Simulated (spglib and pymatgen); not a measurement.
Simulated powder pattern, Cu Kα1, λ = 1.54056 Å (kinematic, ideal powder, no thermal factors, no anomalous dispersion; the 14 strongest lines at most, above 1 %, up to 2θ = 90°):

```
2θ (°)  I/Imax (%)
------  ----------
14.97          9.3
28.89          5.7
30.20          100
35.02           37
38.27          8.5
46.01          4.2
50.36           44
52.84          3.7
59.85           43
62.81           11
70.58          1.9
73.98          6.6
81.94           18
84.55           16
```

Problem. Pick the candidate that matches the pattern.
(A) Cs4Tl2O, R-3m, hexagonal axes (No. 166), a = b = 12.4261 Å, c = 20.8954 Å, α = β = 90.00°, γ = 120.00°
(B) Tl2Ru2O7, Fd-3m, origin choice 1 (No. 227), a = b = c = 10.2417 Å, α = β = γ = 90.00°
(C) CaRuO3, Pnma (No. 62), a = 5.5476 Å, b = 7.6701 Å, c = 5.3523 Å, α = β = γ = 90.00°
(D) TlCrO3, Pnma (No. 62), a = 5.5218 Å, b = 7.8191 Å, c = 5.4168 Å, α = β = γ = 90.00°

Solution. B, Tl2Ru2O7, Fd-3m, origin choice 1 (No. 227), a = b = c = 10.2417 Å, α = β = γ = 90.00°

Other candidates: Cs4Tl2O, DFT-relaxed, Materials Project mp-1192166; TlCrO3, DFT-relaxed, Materials Project mp-1105306; CaRuO3, DFT-relaxed, Materials Project mp-20947.

Coordinates from mp-22094 of the Materials Project (computed, not measured). By spglib and pymatgen, symprec 0.01 Å.
